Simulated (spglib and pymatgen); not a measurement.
## Ba5Er8Ni4O21 structure problem

A powder of Ba₅Er₈Ni₄O₂₁ is tetragonal.

Simulated powder pattern, Cu Kα1, λ = 1.54056 Å (kinematic, ideal powder, no thermal factors, no anomalous dispersion; the 18 strongest lines at most, above 1 %, up to 2θ = 90°):

```tsv
2θ (°)	I/Imax (%)
9.11	11
28.18	49
29.08	18
31.10	100
31.37	42
36.31	34
38.22	15
43.30	20
46.38	19
46.78	9.8
47.76	12
50.25	12
53.90	8.6
55.67	19
57.41	12
59.10	8.2
59.78	9.2
64.68	9.4
```

Question: Index the lines and give the lattice centring and cell parameters.

Answer: Centring I, a = b = 13.7201 Å, c = 5.6986 Å, α = β = γ = 90.00°. Lines: 9.11° (110), 28.18° (231)+(321), 29.08° (240)+(420), 31.10° (411)+(141), 31.37° (002), 36.31° (431)+(501), 38.22° (350)+(530), 43.30° (242)+(422), 46.38° (152)+(512), 46.78° (710)+(170), 47.76° (640)+(460), 50.25° (352)+(532), 53.90° (233)+(323), 55.67° (413)+(143), 57.41° (712)+(172), 59.10° (433)+(503), 59.78° (381)+(831), 64.68° (921)+(761). The structure behind the pattern has space group I4/m (No. 87); the lines alone need not fix it.

Coordinates from mp-1214489 of the Materials Project (computed, not measured). By spglib and pymatgen, symprec 0.01 Å.
